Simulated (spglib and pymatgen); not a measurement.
Ga in R-3m

```cif
data_Ga66
_chemical_formula_sum 'Ga66'
_space_group_name_H-M_alt 'R-3m :H'
_space_group_IT_number 166
_space_group_name_Hall '-R 3 2"'
_cell_length_a 9.04328
_cell_length_b 9.04328
_cell_length_c 16.95555
_cell_angle_alpha 90.000
_cell_angle_beta 90.000
_cell_angle_gamma 120.000
loop_
_atom_site_label
_atom_site_type_symbol
_atom_site_symmetry_multiplicity
_atom_site_Wyckoff_symbol
_atom_site_fract_x
_atom_site_fract_y
_atom_site_fract_z
_atom_site_occupancy
Ga1 Ga 18 h 0.20145 0.10072 0.42274 1
Ga2 Ga 18 h 0.09998 0.19996 0.17867 1
Ga3 Ga 18 h 0.32452 0.16226 0.06220 1
Ga4 Ga 9 e 0.00000 0.50000 0.00000 1
Ga5 Ga 3 a 0.00000 0.00000 0.00000 1
```

Problem. Decompose the zone-centre vibrations into irreducible representations and say which are IR or Raman active.

Solution. Point group -3m, 22 atoms in the primitive cell, 66 modes. Γ = 6A1g + 3A2g + 9Eg + 4A1u + 9A2u + 13Eu. Acoustic: A2u + Eu. IR active: 8A2u + 12Eu. Raman active: 6A1g + 9Eg. Silent: 3A2g + 4A1u. (Labels as in phonopy's character tables, standard setting.)

The structure is the DFT-relaxed one (GGA, GGA+U or r2SCAN) of Materials Project entry mp-569007. Analysis: spglib and pymatgen, 0.01 Å.
